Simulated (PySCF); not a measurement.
Gas-phase reaction: 4 TaCl3NH + 2 NH2 + 2 Cl2 = 4 TaCl4NH2 + N2

Method: PySCF energies plus ideal-gas RRHO corrections (1 bar). † marks an energy on the PBE0/def2-TZVP geometry and frequencies; other levels use their own. MP2 freezes the core. Open shells (unrestricted): NH2 (multiplicity 2); the rest are closed-shell singlets. Ta: scalar-relativistic def2 core potential, no spin-orbit coupling. TaCl3NH, TaCl4NH2: computed as isolated molecules; such fragments, hydroxides, amides, oligomers or adducts are transient or little studied in the gas. MP2 isn't extrapolated to the basis-set limit; its ΔH°(298 K) is -1204.9 kJ in def2-SVP and -1195.5 kJ in def2-TZVPP. The harmonic model lacks anharmonicity and excited electronic states, which grow with temperature; levels with a mode under 35 cm⁻¹ are left out. Soft modes under 120 cm⁻¹ make the harmonic entropy rough for TaCl3NH, TaCl4NH2.

```json
[
 {"level": "BLYP/def2-TZVP†", "ΔE electronic, kJ": "-1128", "ΔH°(298 K), kJ": "-1086", "ΔS°(298 K), J/K": "-469", "ΔG°(800 K), kJ": "-718"},
 {"level": "HF/def2-TZVP†", "ΔE electronic, kJ": "-1114", "ΔH°(298 K), kJ": "-1073", "ΔS°(298 K), J/K": "-469", "ΔG°(800 K), kJ": "-704"},
 {"level": "M06-2X/def2-TZVP†", "ΔE electronic, kJ": "-1270", "ΔH°(298 K), kJ": "-1229", "ΔS°(298 K), J/K": "-469", "ΔG°(800 K), kJ": "-860"},
 {"level": "MP2/def2-SVP†", "ΔE electronic, kJ": "-1247", "ΔH°(298 K), kJ": "-1205", "ΔS°(298 K), J/K": "-469", "ΔG°(800 K), kJ": "-837"},
 {"level": "MP2/def2-TZVPP†", "ΔE electronic, kJ": "-1237", "ΔH°(298 K), kJ": "-1195", "ΔS°(298 K), J/K": "-469", "ΔG°(800 K), kJ": "-827"},
 {"level": "PBE/def2-SVP", "ΔE electronic, kJ": "-1290", "ΔH°(298 K), kJ": "-1251", "ΔS°(298 K), J/K": "-465", "ΔG°(800 K), kJ": "-885"},
 {"level": "PBE0/def2-QZVP†", "ΔE electronic, kJ": "-1211", "ΔH°(298 K), kJ": "-1169", "ΔS°(298 K), J/K": "-469", "ΔG°(800 K), kJ": "-801"},
 {"level": "PBE0/def2-SVP†", "ΔE electronic, kJ": "-1297", "ΔH°(298 K), kJ": "-1255", "ΔS°(298 K), J/K": "-469", "ΔG°(800 K), kJ": "-887"},
 {"level": "PBE0/def2-TZVP", "ΔE electronic, kJ": "-1215", "ΔH°(298 K), kJ": "-1173", "ΔS°(298 K), J/K": "-469", "ΔG°(800 K), kJ": "-805"},
 {"level": "ωB97X-V/def2-TZVP†", "ΔE electronic, kJ": "-1263", "ΔH°(298 K), kJ": "-1221", "ΔS°(298 K), J/K": "-469", "ΔG°(800 K), kJ": "-853"}
]
```
ΔH° is lowest at PBE0/def2-SVP† and highest at HF/def2-TZVP†. No reference value is set beside these.
